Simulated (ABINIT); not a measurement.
An input for ABINIT 10.8.3 (BN (Qingsongite)):

```
acell 3*1.0 Angstrom
rprim 
  -0.000000000000 1.807500000000 1.807500000000
  1.807500000000 0.000000000000 1.807500000000
  1.807500000000 1.807500000000 -0.000000000000
ntypat 2
znucl 5 7
natom 2
typat 1 2
xred 
  0.000000000000 0.000000000000 0.000000000000
  0.250000000000 0.250000000000 0.250000000000
pp_dirpath "pseudos"
pseudos "B.upf, N.upf"
ecut 36
ngkpt 6 6 6
nshiftk 1
shiftk 0 0 0
kptopt 1
chksymbreak 0
istwfk *1
occopt 1
irdwfk 1
optdriver 4
nband 23
gwcalctyp 28
ecutsigx 36
symsigma 0
nkptgw 16
kptgw 
  0.0000000000 0.0000000000 0.0000000000
  0.1666666667 0.0000000000 0.0000000000
  0.3333333333 0.0000000000 0.0000000000
  0.5000000000 0.0000000000 0.0000000000
  0.1666666667 0.1666666667 0.0000000000
  0.3333333333 0.1666666667 0.0000000000
  0.5000000000 0.1666666667 0.0000000000
  -0.3333333333 0.1666666667 0.0000000000
  -0.1666666667 0.1666666667 0.0000000000
  0.3333333333 0.3333333333 0.0000000000
  0.5000000000 0.3333333333 0.0000000000
  -0.3333333333 0.3333333333 0.0000000000
  0.5000000000 0.5000000000 0.0000000000
  0.5000000000 0.3333333333 0.1666666667
  -0.3333333333 0.3333333333 0.1666666667
  -0.3333333333 0.5000000000 0.1666666667
bdgw 
  1 14
  1 14
  1 14
  1 14
  1 14
  1 14
  1 14
  1 14
  1 14
  1 14
  1 14
  1 14
  1 14
  1 14
  1 14
  1 14
ecuteps 4
irdscr 1
ppmodel 1
irdqps 1
indata_prefix "in"
outdata_prefix "out"
tmpdata_prefix "tmp"
```

```sh
OMP_NUM_THREADS=1 mpirun -n 4 abinit run.abi > log
```

Question: Estimate wall time and host memory on 4 MPI ranks of Arm Neoverse V1, shared host.

It took 44 s; on shared hardware allow 22 s to 88 s. Peak host memory was 0.62 GiB.

[Paths, hosts, dates, memory and timing lines, banners, echoed tables and standing remarks are left out of the program output.]

[Logs are printed without paths, hosts, clocks, repeated set-up lines and the standing remarks that a program may print on its own settings, such as how far it seeks lower states.]

[Runs of the session that timed out or met a known fault of the program may be left out.]

[Hosts, paths, dates, database ids (printed as entryN), source tags and the programs' standing remarks are cut or masked in the printed files.]

[G0W0 gaps are taken among the corrected bands and points alone; a level outside them can change the order at an edge.]

[Where the unnamed code stands beside ABINIT at settings called matched, ABINIT's density can come from a denser mesh and the files from another edition; pairs whose starting gaps differed by over 0.03 eV were left out, so agreement reads better than it is.]
